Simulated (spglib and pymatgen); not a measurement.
Film: Ce2SiGe, Pmc2₁ (No. 26), a = 4.0251 Å, b = 5.9668 Å, c = 8.3353 Å, α = β = γ = 90.00°.

Substrate: Cu, Fm-3m (No. 225), a = b = c = 3.5774 Å, α = β = γ = 90.00°; face (110).

### Question
Find a small coincidence cell for low-index faces of Ce2SiGe on Cu (110), and its misfit.

### Answer
One answer among several that fit: lattice matching after Zur and McGill, cells up to 250 Å², about 3 % in length and 1 % in angle, strain as put on the film; geometry alone, chemistry at the interface ignored.

| film face | film meshes | substrate meshes | area (Å²) | side 1 (Å) | side 2 (Å) | angle (°) | strain 1 (%) | strain 2 (%) |
|---|---|---|---|---|---|---|---|---|
| (100) | 2 | 11 | 99.5 | 8.39 | 11.86 | 90.0 | +0.7 | -0.6 |
| (010) | 3 | 11 | 99.5 | 8.39 | 11.86 | 90.0 | +0.7 | -1.7 |
| (001) | 9 | 24 | 217.2 | 12.39 | 17.53 | 90.0 | +2.6 | -2.1 |
| (110) | 3 | 20 | 181.0 | 7.15 | 25.30 | 90.0 | -0.6 | +1.2 |

Cu: The structure is the DFT-relaxed one (GGA, GGA+U or r2SCAN) of Materials Project entry mp-30.

The structure is the DFT-relaxed one (GGA, GGA+U or r2SCAN) of Materials Project entry mp-1226899. Analysis: spglib and pymatgen, 0.01 Å.
